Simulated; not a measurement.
# Phonons of InAg (Pm-3m) against volume

Wanted: mode Grüneisen parameters of InAg (Pm-3m).

Program: an electronic-structure code. Level of theory: DFT PBEsol, scalar-relativistic, plane waves, PAW; PAW set soft_1. Results are calculated unless marked as measured.

**1. The structure**

The structure is cubic, space group Pm-3m (No. 221). Conventional cell: a = 3.424 Å, b = 3.424 Å, c = 3.424 Å, α = 90.00°, β = 90.00°, γ = 90.00°. In has 8 Ag at 2.97 Å nearest. Nearest to Ag lie 8 In at 2.97 Å. Farther neighbours are not listed.

**2. Phonons on a q mesh**

The cell comes from relaxations at this level that are not shown. Stability and thermal properties need the whole zone. Linear response on a 4×4×4 q mesh gives force constants as far as a supercell of that size would.

input.yaml reads:

```yaml
crystal:
  lattice:
    - [3.4242816456, 0.0, 0.0]
    - [0.0, 3.4242816456, 0.0]
    - [0.0, 0.0, 3.4242816456]
  atoms:
    - { symbol: In, position: [0.5, 0.5, 0.5] }
    - { symbol: Ag, position: [0.0, 0.0, 0.0] }
kpoints:
  mp_grid: { grid: [12, 12, 12] }
hamiltonian:
  xc: pbesol
  pseudopotentials: { kind: paw, paw: { folder: soft_1 }, xc_functional: pbe }
scf:
  occupations: { method: methfessel_paxton, width: 0.2 }
output:
  eigenvalues: true
phonons:
  method: dfpt
  qmesh: [4, 4, 4]
  temperatures: { t_max: 1000, t_step: 50 }
  qpath:
    path:
      - [[0.0, 0.0, 0.0], [0.0, 0.5, 0.0], [0.5, 0.5, 0.0], [0.0, 0.0, 0.0], [0.5, 0.5, 0.5], [0.0, 0.5, 0.0]]
      - [[0.5, 0.5, 0.5], [0.5, 0.5, 0.0]]
    npoints: 10
```

Launch:

```sh
$ dft run input.yaml --threads 4 --pin off --max-ram 10240MiB --backend cpu --events-out ev --progress --plain --runs-dir out
```

Numbers of over 12 decimals in the logs are rounded to 6 here.

Log:

```text
Engine: dft, aarch64-unknown-linux-gnu
Pseudopotentials: kind: paw
Pseudopotential: In, paw, valence charge 13, recommended cutoff 420 eV (normal), soft_1/In.paw
Pseudopotential: Ag, paw, valence charge 19, recommended cutoff 420 eV (normal), soft_1/Ag.paw
Functional definition: PBEsol
  exchange = pbesol_x
  correlation = pbesol_c
Crystal: 2 atoms, lattice volume = 40.152 Å³
Basis set: ecut = 420 eV, 751 PW (Γ), exchange–correlation on 48×48×48 points (8 copies of the dense FFT grid, shifted against one another)
Bands: 20, of which v1, the nominal top of the filled ones, is band 16 counted from 1 (15 counted from 0)
Symmetry: 48 space group operations
k-points: 84 of 1728
Non-local potential: In, projectors of the file, l = 0: 2, l = 1: 2, l = 2: 2, l = 3: 1
Non-local potential: Ag, projectors of the file, l = 0: 3, l = 1: 2, l = 2: 2, l = 3: 1
PAW form: soft (Blöchl's): semilocal exchange-correlation on the pseudo side does not see the compensation charge
PAW frozen core: In, regenerated for the run's functional, and the local potential with it (the file was generated under x = pbe(κ = 0.804, μ = 0.219515), c = pbe(β = 0.066725))
PAW frozen core: Ag, regenerated for the run's functional, and the local potential with it (the file was generated under x = pbe(κ = 0.804, μ = 0.219515), c = pbe(β = 0.066725))
PAW one-centre angular grid: In, 590 points (default); XC on 64 Gauss nodes
PAW one-centre angular grid: Ag, 590 points (default); XC on 64 Gauss nodes
Initial density: superposition of atomic densities (chi_scale 0.1, normalization cell, long waves kept (reshape's long-wave potential 0.00 eV rms))
Initial wavefunctions: pseudopotential atomic-orbital guess
Functional: x = pbesol(κ = 0.804, μ = 0.123457), c = pbesol(β = 0.046)
SCF iter   1: F=—  HF=-13048.487160 eV  |F-HF|=—  |Δ(HF+E_count)|=         —  Δρ=8.12e-2  dr2=3.32e0  ethr=3.10e-3  ⟨swp⟩=5.0  Hψ=6921  notcnv=0
preconditioner: auto → Kerker (q_TF=auto, 2.627 Å⁻¹)  [metal: Δε(μ)=0.012 eV  Ē_g=13.422 eV  σ=0.200 eV  W_gap=0.05  n_scr=18 (ndim 8)  ℏωp=28.7 eV  f_vac=0.000  D(μ)=0.82/eV (n_scr^D=6)]
SCF iter   2: F=—  HF=-13047.761769 eV  |F-HF|=—  |Δ(HF+E_count)|=   7.25e-1  S|Δr|=    0.00e0  Δρ=2.03e-2  dr2=1.70e-1  ethr=3.10e-3  ⟨swp⟩=2.0  Hψ=3823  notcnv=0  defer=6
SCF iter   3: F=—  HF=-13047.718738 eV  |F-HF|=—  |Δ(HF+E_count)|=   4.30e-2  S|Δr|=    0.00e0  Δρ=1.10e-2  dr2=4.40e-2  ethr=5.33e-4  ⟨swp⟩=1.0  Hψ=2280  notcnv=0  defer=6
SCF iter   4: F=—  HF=-13047.711029 eV  |F-HF|=—  |Δ(HF+E_count)|=   7.71e-3  S|Δr|=    0.00e0  Δρ=2.47e-3  dr2=1.40e-3  ethr=1.38e-4  ⟨swp⟩=2.4  Hψ=2627  notcnv=0  defer=6
SCF iter   5: F=—  HF=-13047.711089 eV  |F-HF|=—  |Δ(HF+E_count)|=   5.97e-5  S|Δr|=    0.00e0  Δρ=4.00e-4  dr2=3.66e-5  ethr=4.37e-6  ⟨swp⟩=2.2  Hψ=3444  notcnv=0  defer=6
SCF iter   6: F=—  HF=-13047.711097 eV  |F-HF|=—  |Δ(HF+E_count)|=   7.91e-6  S|Δr|=    0.00e0  Δρ=1.44e-4  dr2=6.86e-6  ethr=1.14e-7  ⟨swp⟩=2.1  Hψ=2453  notcnv=0  defer=6
SCF iter   7: F=—  HF=-13047.711102 eV  |F-HF|=—  |Δ(HF+E_count)|=   5.56e-6  S|Δr|=    0.00e0  Δρ=2.31e-5  dr2=2.07e-7  ethr=2.14e-8  ⟨swp⟩=2.1  Hψ=2681  notcnv=0  defer=6
SCF iter   8: F=—  HF=-13047.711095 eV  |F-HF|=—  |Δ(HF+E_count)|=   6.73e-6  S|Δr|=    0.00e0  Δρ=4.37e-6  dr2=6.68e-9  ethr=6.46e-10  ⟨swp⟩=2.1  Hψ=2068  notcnv=0  defer=6
SCF iter   9: F=—  HF=-13047.711095 eV  |F-HF|=—  |Δ(HF+E_count)|=  2.55e-11  S|Δr|=    0.00e0  Δρ=5.24e-7  dr2=1.85e-10  ethr=2.09e-11  ⟨swp⟩=2.0  Hψ=2187  notcnv=0  defer=6
SCF iter  10: F=-13047.711095 eV  HF=-13047.711095 eV  |F-HF|=3.64e-12  |Δ(HF+E_count)|=  4.00e-11  S|Δr|=    0.00e0  Δρ=1.27e-7  dr2=9.46e-12  ethr=1.00e-12  ⟨swp⟩=6.0  Hψ=7283  notcnv=0
SCF 1 converged in 10 iterations: F = -13047.711095 eV  dr2 = 9.46e-12
  greatest PAW one-centre occupation: 1.001 electrons in one spin orbital (limit 2), on the Ag atom at site 1 (counted from 0), in its partial waves of l = 0
Initial density: read from a saved state, or passed on in memory by an earlier SCF of this step, an earlier step, the calling program or the single point that the run made first
iter 1 solved again at ethr=3.46e-9 eV; its pass at ethr=3.10e-3 eV (dr2=1.11e-6 eV) is discarded
SCF iter   1: F=—  HF=-13047.711096 eV  |F-HF|=—  |Δ(HF+E_count)|=         —  Δρ=1.64e-7  dr2=9.29e-12  ethr=3.46e-9  ⟨swp⟩=4.1  Hψ=12377  notcnv=0
eigensolver tolerance schedule: the retry pair's looser diagonalisation over-reported the residual by 119182.81 of it (diagonalisation noise at 0.15 of the residual, at the tolerance the schedule requests for it); recorded, not acted on — ethr = c·dr2/N_el stays at c = 1.0e-1
preconditioner: auto → Kerker (q_TF=auto, 2.627 Å⁻¹)  [metal: Δε(μ)=0.015 eV  Ē_g=13.917 eV  σ=0.200 eV  W_gap=0.06  n_scr=18 (ndim 8)  ℏωp=28.7 eV  f_vac=0.000  D(μ)=0.72/eV (n_scr^D=0)]
SCF iter   2: F=-13047.711095 eV  HF=-13047.711095 eV  |F-HF|=5.46e-12  |Δ(HF+E_count)|=   4.35e-7  S|Δr|=    0.00e0  Δρ=1.18e-7  dr2=7.55e-12  ethr=1.00e-12  ⟨swp⟩=5.9  Hψ=6584  notcnv=0
SCF 2 converged in 2 iterations: F = -13047.711095 eV  dr2 = 7.55e-12
phonons: the bands overlap, so this run is a metal and interpolates without the dipole-dipole term. If the crystal is really an insulator or semiconductor, its LO-TO splitting is missing
NSCF: frozen V_eff on 84 k-points
NSCF: frozen V_eff on 196 k-points
DFPT response loops at q = (0, 0, 0) (fractional): preconditioner auto → Kerker (q_TF=auto, 2.627 Å⁻¹) (partly filled bands, converged f_vac=0.000); β = 1.00, the filter's whole step (`scf.mixing.beta` (0.50) is not read by the response loops under this deck's `scf.mixing.preconditioner`; to damp them name `kerker` or `kerker_dos`, under which they read `scf.mixing.beta`, and type it under 1.00, their step now; both keys bind the ground state too); Broyden in place of MSR1
NSCF: frozen V_eff on 1176 k-points
DFPT response loops at q = (0, 0, 0.25) (fractional): mixed as the last ones told, above
NSCF: frozen V_eff on 686 k-points
DFPT response loops at q = (0, 0, -0.5) (fractional): mixed as the last ones told, above
NSCF: frozen V_eff on 2016 k-points
DFPT response loops at q = (0, 0.25, 0.25) (fractional): mixed as the last ones told, above
NSCF: frozen V_eff on 1176 k-points
DFPT response loops at q = (0, 0.25, -0.5) (fractional): mixed as the last ones told, above
NSCF: frozen V_eff on 686 k-points
DFPT response loops at q = (0, -0.5, -0.5) (fractional): mixed as the last ones told, above
NSCF: frozen V_eff on 1872 k-points
DFPT response loops at q = (0.25, 0.25, 0.25) (fractional): mixed as the last ones told, above
NSCF: frozen V_eff on 2016 k-points
DFPT response loops at q = (0.25, 0.25, -0.5) (fractional): mixed as the last ones told, above
NSCF: frozen V_eff on 1176 k-points
DFPT response loops at q = (0.25, -0.5, -0.5) (fractional): mixed as the last ones told, above
NSCF: frozen V_eff on 392 k-points
DFPT response loops at q = (-0.5, -0.5, -0.5) (fractional): mixed as the last ones told, above
SCF converged after 10 iterations
Stability not checked: this state was not tested for a lower state beside it, because cold or Methfessel-Paxton smearing, or corrected tetrahedra, fill the levels in a way that the test cannot read (fill_not_monotonic; see scf.lower_state_search)
Free energy (F): -13047.711095 eV
Harris-Foulkes:  -13047.711095 eV  (|F-HF|=3.64e-12)
Internal energy: -13047.710535 eV  (E = F + TS)
E sigma→0 (E₀):  -13047.710955 eV
Entropy (-TS):   -0.000560 eV (-0.280 meV/atom)
Fermi energy:    14.507832 eV
--- Per-component energies (eV) ---
  E_band       = -272.808673
  E_kinetic    = 686.081380
  E_local      = -3299.535649  (includes V_loc(G=0)·N_el)
  E_nonlocal   = 362.735573
  E_hartree    = 1522.162171
  E_xc         = -300.587358
  E_vxc        = -291.517599  (∫ρ·V_xc dr)
  E_paw        = -8024.385413  (= ΣΔE_a)
  E_vpaw       = -774.897229  (= ΣTr[D̂ρ^β])
  E_aug_tail   = 0.000526  (compensation charges beyond the density's cutoff)
  E_ewald      = -3994.740408
  E_core_change = 0.558644  (= ΣΔE_core)
  E_smearing   = -0.000560  (= −TS)
  E_closure    = -0.000000  (closes the sum)
  Σ components = -13047.711095   (vs F -13047.711095, Δ=0.00e0)
--- Band table (eV; the first three rows and the last of 84) ---
  k-point 0: bands = [... 12 lower, 9.7781, 9.7781, 9.7781, 17.6137, 17.6137, 17.6137, 20.9086, 22.9390]
  k-point 1: bands = [... 12 lower, 9.7383, 9.7383, 9.7757, 16.7344, 17.7762, 17.7762, 21.3347, 22.9563]
  k-point 2: bands = [... 12 lower, 9.6336, 9.6336, 9.7689, 15.1373, 18.2478, 18.2478, 21.7078, 23.0081]
  k-point 83: bands = [... 12 lower, 10.1511, 10.1511, 13.3587, 16.8134, 16.8134, 16.8134, 16.9907, 16.9907]
--- Phonons (Γ-DFPT): 2 representative perturbations + reference (Σ response iterations 6) ---
  ASR residual: 1.814e-5 → 0.000e0 eV/Å²; symmetrization residual: 7.381e-6 eV/Å²
  ASR residual per site (eV/Å²): 1.26e-5 1.81e-5
  Γ frequencies (cm⁻¹): 0.00 0.00 0.00 105.24 105.24 105.24
--- Phonons (arbitrary-q DFPT): 10 irreducible q on the 4×4×4 mesh ---
  q = [0.0000, 0.0000, 0.0000] (star 1, of the zone-centre solve; hermiticity 6.52e-6, symmetrization 1.57e-11): -0.00 0.00 0.00 105.24 105.24 105.24
  q = [0.0000, 0.0000, 0.2500] (star 6, 4 solved perturbations in 1848 linear systems a pass and spin channel, the states on 588 of 1728 k-point pairs; hermiticity 1.67e-5, symmetrization 8.76e-12): 32.50 32.50 54.86 95.18 95.18 110.65
  q = [0.0000, 0.0000, -0.5000] (star 3, 4 solved perturbations in 1078 linear systems a pass and spin channel, the states on 343 of 1728 k-point pairs; hermiticity 1.80e-9, symmetrization 1.27e-8): 62.58 62.58 73.20 73.20 76.27 113.37
  q = [0.0000, 0.2500, 0.2500] (star 12, 4 solved perturbations in 3108 linear systems a pass and spin channel, the states on 1008 of 1728 k-point pairs; hermiticity 9.38e-6, symmetrization 2.07e-13): -27.06 47.55 67.64 88.47 101.60 121.66
  q = [0.0000, 0.2500, -0.5000] (star 12, 6 solved perturbations on 588 of 1728 k-point pairs; hermiticity 9.22e-6, symmetrization 6.56e-8): 22.27 44.02 71.52 74.35 119.08 130.04
  q = [0.0000, -0.5000, -0.5000] (star 3, 4 solved perturbations in 1078 linear systems a pass and spin channel, the states on 343 of 1728 k-point pairs; hermiticity 1.12e-5, symmetrization 2.62e-11): -47.05 -47.05 71.89 71.90 136.83 136.83
  q = [0.2500, 0.2500, 0.2500] (star 8, 2 solved perturbations on 936 of 1728 k-point pairs; hermiticity 4.25e-6, symmetrization 1.20e-11): 26.61 26.61 54.53 112.11 112.11 115.93
  q = [0.2500, 0.2500, -0.5000] (star 12, 4 solved perturbations in 3108 linear systems a pass and spin channel, the states on 1008 of 1728 k-point pairs; hermiticity 1.19e-5, symmetrization 1.21e-8): -14.68 39.10 64.49 90.44 119.96 124.74
  q = [0.2500, -0.5000, -0.5000] (star 6, 4 solved perturbations in 1848 linear systems a pass and spin channel, the states on 588 of 1728 k-point pairs; hermiticity 1.02e-5, symmetrization 3.81e-9): 9.60 9.60 70.89 91.09 125.94 125.94
  q = [-0.5000, -0.5000, -0.5000] (star 1, 2 solved perturbations on 196 of 1728 k-point pairs; hermiticity 9.52e-10, symmetrization 4.76e-10): 66.48 66.48 66.48 98.80 98.80 98.80
  sum rule: each row above includes the acoustic sum rule's correction from the zone centre's row sums; it moved no ω² by more than (0.21 cm⁻¹)²
  mesh force constants: q→R imaginary residual 4.24e-18; ASR residual 1.814e-5 → 0.000e0 eV/Å²; symmetrization residual 1.332e-15 eV/Å²
  interpolated dispersion: 62 rows × 6 modes
  density of states and harmonic sums: on the 20×20×20 q-mesh, interpolated from the force constants of a 4×4×4 supercell (no non-analytic term)
  largest difference from the sums on the solved wave vectors: F 3.30e-2 eV, S 4.26e-5 and C_V 9.56e-6 eV/K
  zero-point energy: 0.027064 eV/cell   skipped modes (ω ≤ 0): 178, of them read as no rigid motion or as one in doubt: 175 (6.263e-1 modes/cell left out, lowest -47.05 cm⁻¹)   left out of the sums: 1.04e-1 of the cell's modes: C_V's classical limit lies that fraction below 3 k_B per atom; for a crystal, a wire or a layer, F and S can be off by more, and a phonons.interpolated_qmesh denser along its periods is the remedy for the sampling
```

Run time: 4.8 min. Hardware: 4 threads of Arm Neoverse V1, shared host; peak memory 2.1 GiB.

This step gave:

```
volume per atom                                         : 20.08 Å³
gap on the k-mesh                                       : 0 eV
sum-rule residual before enforcement                    : 1.81e-5 eV/Å²
lowest frequency on the path                            : -47.05 cm⁻¹
point group                                             : m-3m
highest frequency on the path or at a solved wavevector : 136.8 cm⁻¹
highest optical mode at the zone centre (no LO-TO term) : 105.2 cm⁻¹
lowest optical zone-centre mode                         : 105.2 cm⁻¹
lowest mode on the q mesh (acoustic modes at Γ apart)   : -47.05 cm⁻¹
```

Frequencies (cm⁻¹) solved at each irreducible wavevector; negative means imaginary. Frequencies by wavevector, by row:

```tsv
q in reciprocal lattice units	star	mode 1	mode 2	mode 3	mode 4	mode 5	mode 6
0 0 0	1	0	0	0	105.2	105.2	105.2
0 0 0.25	6	32.5	32.5	54.9	95.2	95.2	110.7
0 0 -0.5	3	62.6	62.6	73.2	73.2	76.3	113.4
0 0.25 0.25	12	-27.1	47.5	67.6	88.5	101.6	121.7
0 0.25 -0.5	12	22.3	44	71.5	74.3	119.1	130
0 -0.5 -0.5	3	-47	-47	71.9	71.9	136.8	136.8
0.25 0.25 0.25	8	26.6	26.6	54.5	112.1	112.1	115.9
0.25 0.25 -0.5	12	-14.7	39.1	64.5	90.4	120	124.7
0.25 -0.5 -0.5	6	9.6	9.6	70.9	91.1	125.9	125.9
-0.5 -0.5 -0.5	1	66.5	66.5	66.5	98.8	98.8	98.8
```

Symmetry leaves 10 wavevectors to solve. The lowest mode among them, the acoustic zeros apart, lies at q = (0, -0.5, -0.5) and is imaginary, 47.0i cm⁻¹, so the energy falls along it.

**3. Relaxing at another volume, volume ratio 0.97**

The volume is scaled by 0.97 and held; symmetry leaves nothing to relax, so this is a single point. The modes can then be followed against volume.

input.yaml, the sections that differ from step 2:

```yaml
crystal:
  lattice:
    - [3.3896905771, 0.0, 0.0]
    - [0.0, 3.3896905771, 0.0]
    - [0.0, 0.0, 3.3896905771]
  atoms:
    - { symbol: In, position: [0.5, 0.5, 0.5] }
    - { symbol: Ag, position: [0.0, 0.0, 0.0] }
output:
  forces: true
  stress: true
  eigenvalues: true
# kpoints, hamiltonian, scf: as in step 2
# phonons: removed
```

Log:

```text
[...]
Crystal: 2 atoms, lattice volume = 38.948 Å³
Basis set: ecut = 420 eV, 751 PW (Γ), exchange–correlation on 48×48×48 points (8 copies of the dense FFT grid, shifted against one another)
Bands: 20, of which v1, the nominal top of the filled ones, is band 16 counted from 1 (15 counted from 0)
Symmetry: 48 space group operations
[...]
k-points: 84 of 1728
[...]
--- Band table (eV; the first three rows and the last of 84) ---
  k-point 0: bands = [... 12 lower, 10.2830, 10.2830, 10.2830, 18.2327, 18.2327, 18.2327, 21.8259, 23.6831]
  k-point 1: bands = [... 12 lower, 10.2403, 10.2403, 10.2801, 17.3570, 18.4019, 18.4019, 22.2348, 23.6980]
  k-point 2: bands = [... 12 lower, 10.1282, 10.1282, 10.2722, 15.7415, 18.8919, 18.8919, 22.5754, 23.7423]
  k-point 83: bands = [... 12 lower, 10.6741, 10.6741, 14.0563, 17.4710, 17.4710, 17.4710, 17.5874, 17.5874]
[key lines of the parts left out:]
SCF converged after 8 iterations
Free energy (F): -13047.702473 eV
Fermi energy:    15.120160 eV
P = ⅓ Tr σ = 2.3708 GPa (23.708 kbar)
```

It took 1.1 s on 4 threads; peak memory 0.36 GiB; 3.6 s of CPU time.

This step gave:

```yaml
pressure: 2.371 GPa
volume_per_atom: 19.47 Å³
```

The run ends at a pressure of 2.37 GPa.

**4. Phonons at the other volume, volume ratio 0.97**

The phonons are repeated at this volume on the same k and q meshes.

input.yaml: that of step 3 with these lines changed.

```diff
@@ -16,4 +16,11 @@
 output:
-  forces: true
-  stress: true
   eigenvalues: true
+phonons:
+  method: dfpt
+  qmesh: [4, 4, 4]
+  temperatures: { t_max: 1000, t_step: 50 }
+  qpath:
+    path:
+      - [[0.0, 0.0, 0.0], [0.0, 0.5, 0.0], [0.5, 0.5, 0.0], [0.0, 0.0, 0.0], [0.5, 0.5, 0.5], [0.0, 0.5, 0.0]]
+      - [[0.5, 0.5, 0.5], [0.5, 0.5, 0.0]]
+    npoints: 10
```

Log:

```text
[...]
Crystal: 2 atoms, lattice volume = 38.948 Å³
Basis set: ecut = 420 eV, 751 PW (Γ), exchange–correlation on 48×48×48 points (8 copies of the dense FFT grid, shifted against one another)
Bands: 20, of which v1, the nominal top of the filled ones, is band 16 counted from 1 (15 counted from 0)
Symmetry: 48 space group operations
k-points: 84 of 1728
[...]
SCF iter   1: F=—  HF=-13048.506215 eV  |F-HF|=—  |Δ(HF+E_count)|=         —  Δρ=8.40e-2  dr2=3.41e0  ethr=3.10e-3  ⟨swp⟩=5.0  Hψ=6887  notcnv=0
[...]
SCF iter  10: F=-13047.702473 eV  HF=-13047.702473 eV  |F-HF|=3.64e-12  |Δ(HF+E_count)|=  6.73e-11  S|Δr|=    0.00e0  Δρ=1.22e-7  dr2=8.24e-12  ethr=1.00e-12  ⟨swp⟩=4.7  Hψ=7727  notcnv=0
SCF 1 converged in 10 iterations: F = -13047.702473 eV  dr2 = 8.24e-12
[...]
SCF iter   2: F=-13047.702473 eV  HF=-13047.702473 eV  |F-HF|=7.28e-12  |Δ(HF+E_count)|=   3.50e-7  S|Δr|=    0.00e0  Δρ=1.22e-7  dr2=7.43e-12  ethr=1.00e-12  ⟨swp⟩=5.9  Hψ=6611  notcnv=0
SCF 2 converged in 2 iterations: F = -13047.702473 eV  dr2 = 7.43e-12
[...]
NSCF: frozen V_eff on 84 k-points
[...]
SCF converged after 10 iterations
[...]
Free energy (F): -13047.702473 eV
[...]
Internal energy: -13047.701386 eV  (E = F + TS)
E sigma→0 (E₀):  -13047.702201 eV
Entropy (-TS):   -0.001087 eV (-0.543 meV/atom)
Fermi energy:    15.120178 eV
[...]
--- Band table (eV; the first three rows and the last of 84) ---
  k-point 0: bands = [... 12 lower, 10.2830, 10.2830, 10.2830, 18.2328, 18.2328, 18.2328, 21.8259, 23.6831]
  k-point 1: bands = [... 12 lower, 10.2403, 10.2403, 10.2801, 17.3570, 18.4019, 18.4019, 22.2349, 23.6980]
  k-point 2: bands = [... 12 lower, 10.1282, 10.1282, 10.2722, 15.7415, 18.8919, 18.8919, 22.5754, 23.7424]
  k-point 83: bands = [... 12 lower, 10.6741, 10.6741, 14.0563, 17.4710, 17.4710, 17.4710, 17.5874, 17.5874]
[...]
ASR residual: 1.969e-5 → 0.000e0 eV/Å²; symmetrization residual: 1.612e-6 eV/Å²
  ASR residual per site (eV/Å²): 1.82e-5 1.97e-5
  Γ frequencies (cm⁻¹): 0.00 0.00 0.00 114.29 114.29 114.29
--- Phonons (arbitrary-q DFPT): 10 irreducible q on the 4×4×4 mesh ---
[...]
interpolated dispersion: 62 rows × 6 modes
[...]
```

Run time: 4.7 min. Hardware: 4 threads; peak memory 2 GiB; 18 min of CPU time.

This step gave:

* sum-rule residual before enforcement: 1.97e-5 eV/Å²
* lowest frequency on the path: -48.90 cm⁻¹
* highest frequency on the path or at a solved wavevector: 147.6 cm⁻¹
* highest optical mode at the zone centre (no LO-TO term): 114.3 cm⁻¹
* lowest optical zone-centre mode: 114.3 cm⁻¹
* lowest mode on the q mesh (acoustic modes at Γ apart): -48.9 cm⁻¹

Frequencies (cm⁻¹) solved at each irreducible wavevector; negative means imaginary. Frequencies by wavevector, by row:

```tsv
q in reciprocal lattice units	star	mode 1	mode 2	mode 3	mode 4	mode 5	mode 6
0 0 0	1	0	0	0	114.3	114.3	114.3
0 0 0.25	6	36	36	60.2	103.5	103.5	119
0 0 -0.5	3	68.8	68.8	79.4	79.4	85	122.3
0 0.25 0.25	12	-28.4	52.4	74.9	96.7	109.3	131.9
0 0.25 -0.5	12	27.3	48	78.3	80.7	128.7	139.4
0 -0.5 -0.5	3	-48.9	-48.9	78.8	79.1	147.6	147.6
0.25 0.25 0.25	8	30.3	30.3	59.7	121	121	124.6
0.25 0.25 -0.5	12	5.9	43.5	71.4	97.2	129.6	134.7
0.25 -0.5 -0.5	6	18.8	18.8	78.6	98.4	135.4	135.4
-0.5 -0.5 -0.5	1	74.4	74.4	74.4	106.1	106.1	106.1
```

The highest optical mode at the zone centre (no LO-TO term) is 114.3 cm⁻¹, +9.1 cm⁻¹ against the base run.

(Part 1 of 2 ends here.)

[Logs are printed without paths, hosts, clocks, repeated set-up lines and the standing remarks that a program may print on its own settings, such as how far it seeks lower states.]

[Hosts, paths, dates, database ids (printed as entryN), source tags and the programs' standing remarks are cut or masked in the printed files.]
